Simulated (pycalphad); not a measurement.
Computed with pycalphad from the COST 507 light-alloy database (1999), at 1 atm. These are 1990s assessments: newer ones move some temperatures and phases. Phase fractions are per mole of atoms.

Q: Give the equilibrium state of Fe-1.7Al (at.%) at 1500 K.

A: fcc, fraction 0.710, with 1.6 Al at.%; bcc, fraction 0.290, with 2.0 Al at.%.
